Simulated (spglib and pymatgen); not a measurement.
Space group C2/c (No. 15); a = 9.9339 Å, b = 8.8354 Å, c = 5.3124 Å, α = γ = 90.00°, β = 106.17°

| atom | site | symmetry | x | y | z |
|---|---|---|---|---|---|
| Na | 4e | 2 | 0.0000 | 0.3050 | 0.2500 |
| Ti | 4e | 2 | 0.0000 | 0.0885 | 0.7500 |
| Si | 8f | 1 | 0.2926 | 0.0931 | 0.2410 |
| O | 8f | 1 | 0.3649 | 0.2565 | 0.3087 |
| O | 8f | 1 | 0.1198 | 0.0861 | 0.1506 |
| O | 8f | 1 | 0.3504 | 0.0087 | 0.0134 |

Problem. Which reflections appear in the electron diffraction pattern down [010]?

Solution. one of each Friedel pair, out to 0.84 1/Å (kinematic intensities, thin crystal, no double diffraction; above 0.5 % of the strongest):

```
hkl     g (1/Å)  d (Å)  I (%)
------  -------  -----  -----
2 0 -2    0.390  2.566    5.4
002       0.392  2.551    100
4 0 -2    0.488  2.050     22
202       0.493  2.027     19
600       0.629  1.590     24
6 0 -2    0.642  1.558     25
402       0.649  1.541     17
2 0 -4    0.753  1.328    5.7
4 0 -4    0.779  1.283     11
004       0.784  1.276     21
8 0 -2    0.821  1.218    4.2
800       0.838  1.193     17
```

The structure is the DFT-relaxed one (GGA, GGA+U or r2SCAN) of Materials Project entry mp-6465. Worked out with spglib and pymatgen to 0.01 Å.
